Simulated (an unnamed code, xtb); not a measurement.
One start relaxed at several levels (xtb for GFN2-xTB, else the unnamed code in def2-TZVP; the unnamed code runs unrestricted): [Ga(Me)2(NH2)]+ (intended: bonds 2 C–Ga, 6 C–H, 1 Ga–N, 2 H–N), positions of C6 and N10 exchanged.

```xyz
12

Ga     0.0485     0.1219    -0.0102
C      1.3819    -1.3091     0.5432
H      2.1199    -1.4873    -0.2414
H      0.8785    -2.2544     0.7554
H      1.9217    -0.9983     1.4400
C      0.7219     1.8057    -0.2397
H     -2.1793    -0.1456    -1.3646
H     -2.5036     0.7428     0.1263
H     -2.3202    -1.0220     0.1628
N     -1.9528    -0.1009    -0.2965
H      0.1820     2.6105    -0.5246
H      1.7014     2.0366    -0.3508
```
Charge +1, spin multiplicity 2.

Bonds are judged by distance (1.2 times the sum of covalent radii, 1.32 for bridging hydrogen, 1.5 where pieces are held stiffly; atoms across a flat four-ring of two O, N, S or halogen bridges, and doubly bridged s-block atoms, are not joined).

The multiplicity alone is fixed; the levels may sit in different spatial states.

| level | first stationary point | lowering from it (kcal/mol) | final structure | point group | C–Ga bonds (Å) | Ga–N bonds (Å) | C–H bonds (Å) | lowest mode (cm⁻¹) | rough cost (core-s, shared machine) |
|---|---|---|---|---|---|---|---|---|---|
| GFN2-xTB | minimum | 0.0 | lost C–H, C–H, C–H, N–H …; formed C–H, C–H, H–N, H–N … (bonds: 2 C–Ga, 5 C–H, 1 Ga–N, 3 H–N) | Cs | 1.976 to 2.025 | 2.228 | 1.084 to 1.093 | 51 | - |
| PBE | minimum | 0.0 | lost C–H, C–H, C–H, N–H …; formed C–H, C–H, H–N, H–N … (bonds: 2 C–Ga, 5 C–H, 1 Ga–N, 3 H–N) | Cs | 1.913 to 1.939 | 2.126 | 1.093 to 1.099 | 42 | 700 |
| PBE0 | minimum | 0.0 | lost C–H, C–H, C–H, N–H …; formed C–H, C–H, H–N, H–N … (bonds: 2 C–Ga, 5 C–H, 1 Ga–N, 3 H–N) | Cs | 1.901 to 1.927 | 2.094 | 1.086 to 1.093 | 38 | 1000 |

GFN2-xTB: Another start of this set ends 20.2 kcal/mol lower at this level (bonds 6 C–H, 2 C–N, 2 Ga–H, 1 Ga–N; C2).
GFN2-xTB: This xTB method has no spin polarisation; the multiplicity only sets the occupations.
PBE: The intended structure (bonds 2 C–Ga, 6 C–H, 1 Ga–N, 2 H–N) lies 8.61 kcal/mol higher at this level.
PBE, PBE0: At the end point <S²> = 0.75.
PBE0: The intended structure (bonds 2 C–Ga, 6 C–H, 1 Ga–N, 2 H–N) lies 12.7 kcal/mol higher at this level.
